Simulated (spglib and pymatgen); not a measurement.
Space group P2₁/c (No. 14); a = 7.6708 Å, b = 5.5718 Å, c = 7.8153 Å, α = γ = 90.00°, β = 101.21°

```tsv
atom	site	symmetry	x	y	z
La	4e	1	0.3456	0.2275	0.0979
Ta	4e	1	0.1667	0.7339	0.3036
O	4e	1	0.6648	0.4900	0.1359
O	4e	1	0.6182	0.0163	0.1685
O	4e	1	0.1673	0.8366	0.0526
O	4e	1	0.0532	0.4167	0.2087
```

Task: List the spots of the zero-order Laue zone for the beam along [110].

Result: one of each Friedel pair, out to 0.67 1/Å (kinematic intensities, thin crystal, no double diffraction; above 0.5 % of the strongest):

| hkl | g (1/Å) | d (Å) | I (%) |
|---|---|---|---|
| 002 | 0.261 | 3.833 | 21 |
| 1 -1 -2 | 0.323 | 3.094 | 68 |
| 1 -1 2 | 0.363 | 2.758 | 14 |
| 1 -1 -3 | 0.428 | 2.339 | 13 |
| 2 -2 0 | 0.447 | 2.239 | 28 |
| 2 -2 -1 | 0.451 | 2.219 | 1.4 |
| 1 -1 3 | 0.472 | 2.116 | 1.1 |
| 2 -2 1 | 0.480 | 2.085 | 15 |
| 2 -2 -2 | 0.490 | 2.039 | 60 |
| 004 | 0.522 | 1.917 | 13 |
| 2 -2 2 | 0.543 | 1.843 | 100 |
| 1 -1 -4 | 0.543 | 1.841 | 0.7 |
| 1 -1 4 | 0.591 | 1.693 | 69 |
| 2 -2 3 | 0.627 | 1.595 | 2.1 |
| 2 -2 -4 | 0.646 | 1.547 | 8.0 |
| 3 -3 -1 | 0.668 | 1.498 | 1.3 |

Structure: Materials Project mp-4421, relaxed with DFT. Worked out with spglib and pymatgen to 0.01 Å.
